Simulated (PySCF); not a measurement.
Gas-phase reaction: 4 BH3 + 3 N2 + 2 BCl3 ⇌ 2 B3N3Cl3H3 + 3 H2

Energies from PySCF, thermal terms from the rigid-rotor harmonic-oscillator model, ideal gas at 1 bar. † marks an energy on the PBE0/def2-TZVP geometry and frequencies; other levels use their own. 6-31G* has spherical d functions here. All species are closed-shell singlets. B3LYP is the form with VWN-RPA correlation.

| level | ΔH°(298 K), kJ |
|---|---|
| B3LYP/6-31G* | ___ |
| PBE/def2-SVP | -1745 |
| PBE/def2-TZVP† | ___ |
| r2SCAN/def2-TZVP† | ___ |
| LDA/def2-TZVP† | -2048 |
| ωB97M-V/def2-TZVP† | -1617 |

Task: Fill in the missing entries.

Result: 
- B3LYP/6-31G*, ΔH°(298 K), kJ: -1538
- PBE/def2-TZVP†, ΔH°(298 K), kJ: -1629
- r2SCAN/def2-TZVP†, ΔH°(298 K), kJ: -1687
